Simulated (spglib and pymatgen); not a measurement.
```cif
data_Al12O28Sm4Sr4
_chemical_formula_sum 'Sr4 Sm4 Al12 O28'
_space_group_name_H-M_alt 'Cmm2'
_space_group_IT_number 35
_space_group_name_Hall 'C 2 -2'
_cell_length_a 11.10231
_cell_length_b 11.21840
_cell_length_c 5.21431
_cell_angle_alpha 90.000
_cell_angle_beta 90.000
_cell_angle_gamma 90.000
loop_
_space_group_symop_operation_xyz
  'x, y, z'
  '-x, -y, z'
  '-x, y, z'
  'x, -y, z'
  'x+1/2, y+1/2, z'
  '-x+1/2, -y+1/2, z'
  '-x+1/2, y+1/2, z'
  'x+1/2, -y+1/2, z'
loop_
_atom_site_label
_atom_site_type_symbol
_atom_site_symmetry_multiplicity
_atom_site_Wyckoff_symbol
_atom_site_fract_x
_atom_site_fract_y
_atom_site_fract_z
_atom_site_occupancy
Sr1 Sr 4 e 0.00000 0.16200 0.50980 1
Sm1 Sm 4 d 0.33850 0.00000 0.48550 1
Al1 Al 4 c 0.25000 0.25000 0.00390 1
Al2 Al 4 e 0.00000 0.36010 0.95910 1
Al3 Al 4 d 0.14660 0.00000 0.03930 1
O1 O 4 e 0.00000 0.37230 0.29520 1
O2 O 4 d 0.15590 0.00000 0.70550 1
O3 O 8 f 0.12630 0.29270 0.81140 1
O4 O 8 f 0.21760 0.12300 0.19910 1
O5 O 2 a 0.00000 0.00000 0.16100 1
O6 O 2 b 0.00000 0.50000 0.79990 1
```

Question: Compute the powder pattern for Mo Kα radiation (λ = 0.71073 Å).

Answer: Simulated powder pattern, Mo Kα, λ = 0.71073 Å (kinematic, ideal powder, no thermal factors, no anomalous dispersion; the 30 strongest lines at most, above 1 %, up to 2θ = 45°):

```tsv
2θ (°)	d (Å)	I/Imax (%)	hkl
5.16	7.891	12	(110)
7.26	5.609	26	(020)
7.82	5.214	31	(001)
10.33	3.946	13	(220)
10.68	3.819	30	(021)
11.51	3.544	12	(130)
11.61	3.514	19	(310)
12.97	3.146	39	(221)
13.93	2.931	83	(131)
14.01	2.914	100	(311)
15.67	2.607	18	(002)
16.32	2.503	16	(240)
16.43	2.488	15	(420)
19.48	2.100	19	(132)
19.54	2.094	29	(312)
20.75	1.973	15	(440)
21.35	1.919	12	(350)
21.45	1.909	11	(530)+(042)
21.91	1.870	12	(060)
22.14	1.850	12	(600)
22.70	1.806	19	(242)
22.77	1.801	18	(351)
22.78	1.800	21	(422)
22.87	1.793	11	(531)
23.30	1.760	12	(061)
23.52	1.744	12	(601)
26.33	1.561	13	(133)
26.37	1.558	19	(313)
29.08	1.415	17	(371)
29.28	1.406	15	(731)
```

The structure is the DFT-relaxed one (GGA, GGA+U or r2SCAN) of Materials Project entry mp-1218016. By spglib and pymatgen, symprec 0.01 Å.
